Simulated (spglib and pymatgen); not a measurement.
```
MnSe
1.0
    0.00000     2.73429     2.73429
    2.73429     0.00000     2.73429
    2.73429     2.73429     0.00000
Mn Se
1 1
Cartesian
  0.00000   0.00000   0.00000
  2.73429   2.73429   2.73429
```

Find the space group, the conventional cell and the occupied Wyckoff positions.

Cubic, point group m-3m, Pearson symbol cF8, rock salt structure; the primitive cell holds 2 atoms. Sites, in one of the equivalent choices of origin:

Space group Fm-3m (No. 225); a = 5.469 Å, b = 5.469 Å, c = 5.469 Å, α = 90.00°, β = 90.00°, γ = 90.00°

```
atom  site  symmetry       x       y       z
----  ----  --------  ------  ------  ------
Mn      4a      m-3m  0.0000  0.0000  0.0000
Se      4b      m-3m  0.5000  0.5000  0.5000
```

The structure is the DFT-relaxed one (GGA, GGA+U or r2SCAN) of Materials Project entry mp-972. Analysis: spglib and pymatgen, 0.01 Å.
